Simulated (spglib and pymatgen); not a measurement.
Cu$_{10}$Sb$_{3}$ in P6₃/m

Space group P6₃/m (No. 176); a = b = 10.0765 Å, c = 4.3022 Å, α = β = 90.00°, γ = 120.00°

```tsv
atom	site	symmetry	x	y	z
Cu	2d	-6..	0.6667	0.3333	0.2500
Cu	6h	m..	0.1159	0.1667	0.2500
Cu	6h	m..	0.5824	0.0235	0.2500
Cu	6h	m..	0.2087	0.5038	0.2500
Sb	6h	m..	0.3625	0.1069	0.2500
```

The cell is strained by -2 % along [100]; perpendicular directions and fractional coordinates are kept.

Which space group has the crystal after this change?

Monoclinic, point group 2/m (order 4, from 12), Pearson symbol mP26. (No energy is implied.) Sites in one of the equivalent settings:

Space group P2₁/m (No. 11); a = 9.875 Å, b = 4.302 Å, c = 10.027 Å, α = 90.00°, β = 119.50°, γ = 90.00°

```csv
atom,site,symmetry,x,y,z
Cu,2e,m,0.3333,0.2500,0.6667
Cu,2e,m,0.1667,0.2500,0.0508
Cu,2e,m,0.1159,0.7500,0.1667
Cu,2e,m,0.9492,0.2500,0.1159
Cu,2e,m,0.5824,0.7500,0.0235
Cu,2e,m,0.5589,0.2500,0.5824
Cu,2e,m,0.0235,0.2500,0.4411
Cu,2e,m,0.5038,0.2500,0.2951
Cu,2e,m,0.2087,0.7500,0.5038
Cu,2e,m,0.7049,0.2500,0.2087
Sb,2e,m,0.1069,0.2500,0.7444
Sb,2e,m,0.3625,0.7500,0.1069
Sb,2e,m,0.2556,0.2500,0.3625
```

The structure is the DFT-relaxed one (GGA, GGA+U or r2SCAN) of Materials Project entry mp-2004. Worked out with spglib and pymatgen to 0.01 Å.
